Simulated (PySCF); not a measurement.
Gas-phase reaction: 2 B3O3H3 + O3 ⇌ 3 B2O2 + 3 H2O

Energies from PySCF (xtb for GFN2), thermal terms from the rigid-rotor harmonic-oscillator model, ideal gas at 1 bar. The comparison is the NASA 1993 polynomial table, which mixes measured and estimated data. After a fit of one offset per element over all species, the range-separated, M06-2X, PBE0/def2-QZVP and CCSD(T)/def2-TZVPP enthalpies, where run, lie to one side of the table for B3O3H3 (+31 kJ/mol), O3 (+19 kJ/mol): a fault of the table's entry, another state or a shared error of the levels is possible; this was not checked at source. † marks an energy on the PBE0/def2-TZVP geometry and frequencies; other levels use their own. MP2 and CCSD(T) freeze the core. All species are closed-shell singlets. For this reaction the table lies outside the span of B3LYP, CCSD(T), M06-2X, MP2, PBE0, r2SCAN, ωB97M-V, ωB97X-V in their largest bases here; which side is off was not settled. MP2 isn't extrapolated to the basis-set limit. CCSD(T) isn't extrapolated to the basis-set limit. Strong static correlation: O3. The table's entry may be an old estimate for B3O3H3, B2O2 (not checked at source). Warning, large T1 diagnostic: B2O2, O3 (CCSD(T)/def2-SVP†).

| level | ΔH°(298 K), kJ |
|---|---|
| table | 199.7 |
| BLYP/def2-TZVP† | 34.3 |
| CCSD(T)/def2-SVP† | … |
| GFN2-xTB | … |
| MP2/def2-TZVPP† | 49.6 |
| PBE0/def2-SVP† | … |
| PBE0/def2-TZVP | 170.8 |
| r2SCAN/def2-TZVP† | … |
| ωB97M-V/def2-TZVP† | 132.8 |

Question: Complete the blanks.

Answer: 
- CCSD(T)/def2-SVP†, ΔH°(298 K), kJ: 84.5
- GFN2-xTB, ΔH°(298 K), kJ: 121.4
- PBE0/def2-SVP†, ΔH°(298 K), kJ: 231.2
- r2SCAN/def2-TZVP†, ΔH°(298 K), kJ: 186.7
